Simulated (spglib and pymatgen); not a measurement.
```cif
data_CuGa3Y2
_chemical_formula_sum 'Y2 Ga3 Cu1'
_space_group_name_H-M_alt 'P3m1'
_space_group_IT_number 156
_space_group_name_Hall 'P 3 -2"'
_cell_length_a 4.33368
_cell_length_b 4.33368
_cell_length_c 7.28207
_cell_angle_alpha 90.000
_cell_angle_beta 90.000
_cell_angle_gamma 120.000
loop_
_atom_site_label
_atom_site_type_symbol
_atom_site_symmetry_multiplicity
_atom_site_Wyckoff_symbol
_atom_site_fract_x
_atom_site_fract_y
_atom_site_fract_z
_atom_site_occupancy
Y1 Y 1 c 0.66667 0.33333 0.76845 1
Y2 Y 1 c 0.66667 0.33333 0.23796 1
Ga1 Ga 1 b 0.33333 0.66667 0.01997 1
Ga2 Ga 1 b 0.33333 0.66667 0.45770 1
Ga3 Ga 1 a 0.00000 0.00000 0.54721 1
Cu1 Cu 1 a 0.00000 0.00000 0.96870 1
```

Problem. What layers does a cut along (110) meet, and what is the surface unit cell?

Solution. Surface mesh 7.282 Å × 7.506 Å, angle 90.0°, area 54.66 Å². The stacking repeats (up to a lateral shift) every 2.167 Å. Layers (atoms within 0.1 Å grouped), per mesh:

| layer | height (Å) | atoms | gap to next (Å) |
|---|---|---|---|
| 1 | 0.00 | Cu Ga3 Y2 | 2.17 |

The structure is the DFT-relaxed one (GGA, GGA+U or r2SCAN) of Materials Project entry mp-1216081. Worked out with spglib and pymatgen to 0.01 Å.
